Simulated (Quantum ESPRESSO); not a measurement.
## A self-consistent single point of Ca (Fm-3m, 1 atom in the cell) with Quantum ESPRESSO

Method: PBEsol, PseudoDojo standard norm-conserving (PBESOL) pseudopotentials (plane waves; Quantum ESPRESSO).

This input was run:

```fortran
&CONTROL
    calculation = 'scf',
    prefix = 'run',
    outdir = './out',
    pseudo_dir = './',
    tprnfor = .true.,
    tstress = .true.,
/
&SYSTEM
    ibrav = 2,
    A = 5.596740000,
    nat = 1,
    ntyp = 1,
    ecutwfc = 70,
    occupations = 'smearing',
    smearing = 'gaussian',
    degauss = 0.0073499,
/
&ELECTRONS
    conv_thr = 1e-10,
/
ATOMIC_SPECIES
Ca    40.0780  Ca.upf
ATOMIC_POSITIONS {crystal}
Ca    0.000000000    0.000000000    0.000000000
K_POINTS {automatic}
7 7 7  0 0 0
```

Log, with long lists cut:

```
     G-vector sticks info
     --------------------
     sticks:   dense  smooth     PW     G-vecs:    dense   smooth      PW
     Sum        1069    1069    313                23409    23409    3719

     bravais-lattice index     =            2
     lattice parameter (alat)  =      10.5763  a.u.
     unit-cell volume          =     295.7617 (a.u.)^3
     number of atoms/cell      =            1
     number of atomic types    =            1
     number of electrons       =        10.00
     number of Kohn-Sham states=            9
     kinetic-energy cutoff     =      70.0000  Ry
     charge density cutoff     =     280.0000  Ry
     scf convergence threshold =      1.0E-10
     mixing beta               =       0.7000
     number of iterations used =            8  plain     mixing
     Exchange-correlation= PBESOL
                           (   1   4  10   8   0   0   0)

     crystal axes: (cart. coord. in units of alat)
               a(1) = (  -0.500000   0.000000   0.500000 )
               a(2) = (   0.000000   0.500000   0.500000 )
               a(3) = (  -0.500000   0.500000   0.000000 )

     reciprocal axes: (cart. coord. in units 2 pi/alat)
               b(1) = ( -1.000000 -1.000000  1.000000 )
               b(2) = (  1.000000  1.000000  1.000000 )
               b(3) = ( -1.000000  1.000000 -1.000000 )

     ./Ca.upf
     Pseudo is Norm-conserving + core correction, Zval = 10.0
     Using radial grid of 1746 points,  6 beta functions with:

     atomic species   valence    mass     pseudopotential
     Ca               10.00    40.07800     Ca( 1.00)

     48 Sym. Ops., with inversion, found

   Cartesian axes

     site n.     atom                  positions (alat units)
         1        Ca     tau(   1) = (   0.0000000   0.0000000   0.0000000  )

     number of k points=    20  Gaussian smearing, width (Ry)=  0.0073
                       cart. coord. in units 2pi/alat
        k(    1) = (   0.0000000   0.0000000   0.0000000), wk =   0.0058309
        k(    2) = (  -0.1428571   0.1428571  -0.1428571), wk =   0.0466472
        k(    3) = (  -0.2857143   0.2857143  -0.2857143), wk =   0.0466472
   [... 17 lines left out ...]

     Dense  grid:    23409 G-vectors     FFT dimensions: (  40,  40,  40)

     Initial potential from superposition of free atoms

     starting charge       9.9953, renormalised to      10.0000

     Self-consistent Calculation

     iteration #  1     ecut=    70.00 Ry     beta= 0.70
     Davidson diagonalization with overlap
     ethr =  1.00E-02,  avg # of iterations =  9.0

     Threshold (ethr) on eigenvalues was too large:
     Diagonalizing with lowered threshold

     Davidson diagonalization with overlap
     ethr =  1.23E-05,  avg # of iterations = 11.2

     total energy              =     -77.28497225 Ry
     estimated scf accuracy    <       0.00135337 Ry

     iteration #  2     ecut=    70.00 Ry     beta= 0.70
     Davidson diagonalization with overlap
     ethr =  1.35E-05,  avg # of iterations =  1.0

     total energy              =     -77.28507974 Ry
     estimated scf accuracy    <       0.00011486 Ry

     iteration #  3     ecut=    70.00 Ry     beta= 0.70
     Davidson diagonalization with overlap
     c_bands:  1 eigenvalues not converged
     ethr =  1.15E-06,  avg # of iterations =  4.5

     total energy              =     -77.28508621 Ry
     estimated scf accuracy    <       0.00000178 Ry

     iteration #  4     ecut=    70.00 Ry     beta= 0.70
     Davidson diagonalization with overlap
     ethr =  1.78E-08,  avg # of iterations =  3.0

     total energy              =     -77.28508666 Ry
     estimated scf accuracy    <       0.00000004 Ry

     iteration #  5     ecut=    70.00 Ry     beta= 0.70
     Davidson diagonalization with overlap
     c_bands:  1 eigenvalues not converged
     ethr =  4.34E-10,  avg # of iterations =  4.3

     total energy              =     -77.28508668 Ry
     estimated scf accuracy    <          7.5E-10 Ry

     iteration #  6     ecut=    70.00 Ry     beta= 0.70
     Davidson diagonalization with overlap
     ethr =  7.55E-12,  avg # of iterations =  4.0

     End of self-consistent calculation

          k = 0.0000 0.0000 0.0000 (  2891 PWs)   bands (ev):

   -37.2920 -18.2819 -18.2819 -18.2819   0.7186   6.9460   6.9460   6.9461
     7.9714

          k =-0.1429 0.1429-0.1429 (  2899 PWs)   bands (ev):

   -37.2898 -18.3051 -18.2852 -18.2852   1.0530   6.6102   7.0519   7.0519
     7.8933

   [... 18 blocks of this kind left out ...]

     the Fermi energy is     4.6951 ev

!    total energy              =     -77.28508668 Ry
     estimated scf accuracy    <          1.3E-11 Ry
     smearing contrib. (-TS)   =      -0.00036100 Ry
     internal energy E=F+TS    =     -77.28472568 Ry

     The total energy is F=E-TS. E is the sum of the following terms:
     one-electron contribution =     -39.65358482 Ry
     hartree contribution      =      20.12098444 Ry
     xc contribution           =     -14.40180842 Ry
     ewald contribution        =     -43.35031688 Ry

     convergence has been achieved in   6 iterations

     Forces acting on atoms (cartesian axes, Ry/au):

     atom    1 type  1   force =     0.00000000    0.00000000    0.00000000

     Total force =     0.000000     Total SCF correction =     0.000000

          total   stress  (Ry/bohr**3)                   (kbar)     P=      -12.00
  -0.00008157   0.00000000   0.00000000          -12.00        0.00        0.00
   0.00000000  -0.00008157   0.00000000            0.00      -12.00        0.00
   0.00000000   0.00000000  -0.00008157            0.00        0.00      -12.00

   JOB DONE.
```

The run converged in 6 iterations.

The starting cell has typed, rounded lattice constants, without a prior relaxation at this level. Its lattice was rescaled by up to half a per cent.
